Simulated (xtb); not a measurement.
C6H11N2, SMILES CC(C)(C)N=CC=[N] (connectivity only; charge and spin as stated), charge -1, multiplicity 1. All values are semi-empirical tight-binding results from xtb (GFN2-xTB unless named), good for trends rather than for accurate numbers. The structure is a stationary point at GFN2-xTB. The multiplicity is an assumed one; other spin states were not compared. The isomer is the one that the SMILES or the coordinates give; other isomers of the formula were not compared. Other conformers were not sampled.

Optimised geometry:

```xyz
19

C     -1.2589    -0.1050     1.6859
C     -1.1077     0.0470     0.1613
C     -1.6163    -1.2324    -0.5280
C     -1.9606     1.2359    -0.3067
N      0.2554     0.3559    -0.2154
C      1.2095    -0.4517     0.0372
C      2.6234    -0.2268    -0.3204
N      3.1682     0.7111    -0.8993
H     -2.3004    -0.2808     1.9576
H     -0.6592    -0.9403     2.0429
H     -0.9097     0.7999     2.1792
H     -2.6657    -1.4110    -0.2904
H     -1.0340    -2.0930    -0.2036
H     -1.5065    -1.1338    -1.6062
H     -1.6018     2.1461     0.1660
H     -3.0122     1.0895    -0.0570
H     -1.8591     1.3527    -1.3822
H      1.0284    -1.4238     0.5568
H      3.2181    -1.1763     0.0641
```
Charge -1, spin multiplicity 1.

A frequency run showed that this geometry is not a minimum.

```json
{
 "point_group_as_xtb_finds_it": "Cs",
 "orbital_gap": "0.14 eV",
 "static polarisability (D4 model)": "91.4 bohr³",
 "solvation energy, GFN2-xTB/ALPB(water)": "-67.3 kcal/mol",
 "solvation energy, GFN2-xTB/ALPB(ch2cl2)": "-57.7 kcal/mol"
}
```

Q: Give the IR lines (harmonic; lines under 4 % of the strongest left out, lines within 3 cm⁻¹ merged). (Estimate from the structure and the level; the computed values follow.)

A: ν (cm⁻¹): 667 (w), 1198 (s), 1213 (w), 1229 (w), 1237 (m), 1479 (vs), 1617 (w), 1884 (s), 2583 (m), 2986 (m), 3020 (w), 3026 (w), 3039 (w) (against the strongest line: vs over 80 %, s over 45 %, m over 15 %, w over 4 %, vw less). 1 imaginary mode(s) remain.

Q: Give the atomic charges and the Wiberg bond orders between heavy atoms. (Estimate from the structure and the level; the computed values follow.)

A: charges (e) C1 -0.09, C2 0.10, C3 -0.09, C4 -0.10, N5 -0.30, C6 0.06, C7 0.09, N8 -0.57, H9 0.00, H10 0.02, H11 0.02, H12 0.00, H13 0.02, H14 0.02, H15 0.03, H16 0.00, H17 0.03, H18 -0.09, H19 -0.18. Bond orders C1–C2 0.98, C2–C3 0.98, C2–C4 0.99, C2–N5 1.01, N5–C6 1.75, C6–C7 1.04, C7–N8 2.02.
